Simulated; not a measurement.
DFT, PBE, plane waves, the program's default PAW files: H2, long cell, atoms displaced (from the phase in space group 63, mp-1066989) (H24), 24 atoms. Basis and mesh were picked for this test and aren't claimed converged.

```
Item                                                          Value
------------------------------  -----------------------------------
cell                            3.19, 3.19, 37.88 Å; 90, 90, 117.8°
distance to the nearest atom                         0.68 to 0.80 Å
task                                                   single point
k mesh                                                        6×6×1
hamiltonian.xc                                                  pbe
kind of files                                                   paw
scf.occupations.method                                  fermi_dirac
scf.occupations.width                                       0.05 eV
scf.initial_density.chi_scale                                   0.1
output.forces                                                  true
binding of workers (--pin)                                      off
k-point pools (--kpoint-pools)                                    1
memory maximum (--max-ram)                                     8GiB
accuracy                                           medium (default)
basis.precision                                      auto (default)
basis.xc_grid                                           2 (default)
scf.eigensolver.kind                                 auto (default)
scf.convergence.dr2_threshold                 3.41192e-07 (default)
scf.lower_state_search                              light (default)
k-points after symmetry                                          20
bands at the start                                               36
electrons                                                        24
plane waves at Γ                                               6715
cutoff (eV)                                                     420
FFT grid                                                  24×24×256
symmetry operations                                               1
```

Settings of this run: scf.mixing.algorithm = broyden, scf.mixing.preconditioner = kerker, scf.algorithm = auto; 4 threads.

```tsv
iteration	dr2 (eV)	Hψ
1	1.75e1	4001
2	5.37e0	1258
3	1.27e-1	765
4	5.10e-2	1266
5	3.98e-3	750
6	1.84e-4	748
7	3.50e-4	959
8	9.32e-5	615
9	1.50e-4	604
10	2.28e-5	615
11	1.54e-5	431
12	8.58e-6	604
13	5.07e-6	602
14	3.96e-6	375
15	2.60e-6	570
16	2.11e-6	409
17	1.81e-6	375
18	1.69e-6	375
19	1.46e-6	375
20	1.34e-6	393
21	1.00e-6	375
22	8.63e-7	375
23	8.01e-7	375
24	4.75e-7	578
25	2.49e-7	1280
```

It converged after 25 SCF iterations (all cycles of the run, searches included).

Task: Which change of one setting makes this cycle converge in far fewer steps?

Result: This is not unique; one that fits is scf.mixing.preconditioner = none (7 SCF iterations (all cycles of the run, searches included)) or scf.mixing.preconditioner = auto (default) (8 SCF iterations (all cycles of the run, searches included)) or scf.mixing.q_tf = 0.5 1/Å (10 SCF iterations (all cycles of the run, searches included)), all else kept. The other changes of this size gave: scf.mixing.algorithm = auto (default) (21); scf.mixing.q_tf = 1.5 1/Å (21). With more settings changed, the fewest of all runs of this system: scf.mixing.algorithm = auto (default), scf.mixing.preconditioner = auto (default), scf.algorithm = direct_min (5). The first change moves the result by: energy under 0.001 meV/atom, forces (largest component) 0.30 meV/Å. Counts are of single runs.

Keys are those of the program.
